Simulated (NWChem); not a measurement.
|  | SMILES | formula | geometry optimised at |
|---|---|---|---|
| A | C1(=C)O[Si@H](F)C1 | C3H5FOSi | PBE-D3(BJ)/def2-SVP |
| B | [SiH]O | SiH2O, singlet | PBE-D3(BJ)/def2-SVP |
| C | C=CCB(F)F | C3H5BF2 | PBE0/def2-SVP |
| D | ClBr | BrCl | PBE0/def2-SVP |

**Question.** Rank by lowest singlet excitation energy, lowest first, as NWChem gives it at PBE/6-31G*, TDA. Flexible species stand in one conformer each, which need not be the lowest.

**Answer.** D (2.91 eV), B (3.39 eV), A (5.12 eV), C (5.82 eV)
